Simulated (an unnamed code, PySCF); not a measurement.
Gas-phase reaction in SMILES: FC(F)(F)CCl → [CH2]Cl + F[C](F)F (the C-C bond at the site shown breaks; other sites are not compared here)
Geometries: B3LYP-D3(BJ)/def2-TZVP minima from the unnamed code, one conformer each, not searched for the lowest. Frequencies are from the unnamed code or PySCF.

Quantity: bond dissociation energy (0 K, with B3LYP-D3(BJ) harmonic zero-point energies), in eV. Cores are frozen in the correlated levels unless marked. UHF or UKS for open shells. No spin-orbit coupling. No relativistic terms. CBS(X,Y): correlation extrapolated as X^-3; Hartree-Fock from the larger set. The bracket is a focal-point correction in the basis named.

```csv
level,program,bond dissociation energy (eV),minus last row
HF/def2-TZVPD,PySCF,2.82,-1.29
CAM-B3LYP-D4/def2-TZVPD,unnamed code + dftd4,3.85,-0.26
wB97M-V/def2-TZVPD,unnamed code,4.09,-0.02
PBE-QIDH/def2-TZVPD,unnamed code,3.98,-0.13
MP2/aug-cc-pV(T+d)Z,unnamed code,4.25,0.14
CCSD(T)/aug-cc-pV(D+d)Z,unnamed code,4.08,-0.03
"RI-MP2/CBS(aug-cc-pV(T+d)Z,aug-cc-pV(Q+d)Z)+[CCSD(T)-MP2]/aug-cc-pV(T+d)Z",unnamed code,4.11,0.00
```
